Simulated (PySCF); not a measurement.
Gas-phase reaction: 2 CH₃SiH₃ + C₄H₈ (cis-2-butene) → 2 (CH₃)₃SiH

Method: PySCF energies plus ideal-gas RRHO corrections (1 bar). S°(298 K) at PBE0/def2-TZVP differs from the NASA 1993 table for C₄H₈ (cis-2-butene) (-6 J/mol/K); whether the harmonic model or the table's entry is off was not settled. † marks an energy on the PBE0/def2-TZVP geometry and frequencies; other levels use their own. 6-31G* has spherical d functions here. All species are closed-shell singlets. B3LYP is the form with VWN-RPA correlation. The harmonic model lacks anharmonicity and excited electronic states, which grow with temperature; levels with a mode under 35 cm⁻¹ are left out. Internal rotation in CH₃SiH₃, C₄H₈ (cis-2-butene), (CH₃)₃SiH is treated as a harmonic vibration of one conformer, which makes the entropy rough.

ΔH° and ΔS° at 298 K: B3LYP/6-31G* -198 kJ, -142 J/K; B3LYP/def2-TZVP† -208 kJ, -144 J/K; BLYP/def2-TZVP† -191 kJ, -144 J/K; HF/def2-TZVP† -192 kJ, -144 J/K; M06-2X/def2-TZVP† -244 kJ, -144 J/K.

Q: With the heat capacities included, give log10 K (1 bar) at 600, 1200, 1400, 1800, 2000 K from B3LYP/6-31G*, B3LYP/def2-TZVP†, BLYP/def2-TZVP†, HF/def2-TZVP†, M06-2X/def2-TZVP†.

A: 
```tsv
T (K)	B3LYP/6-31G*	B3LYP/def2-TZVP†	BLYP/def2-TZVP†	HF/def2-TZVP†	M06-2X/def2-TZVP†
600	10.0	10.8	9.3	9.4	13.9
1200	1.8	2.1	1.4	1.5	3.7
1400	0.6	0.9	0.3	0.4	2.3
1800	-0.9	-0.6	-1.1	-1.1	0.4
2000	-1.4	-1.2	-1.6	-1.6	-0.2
```
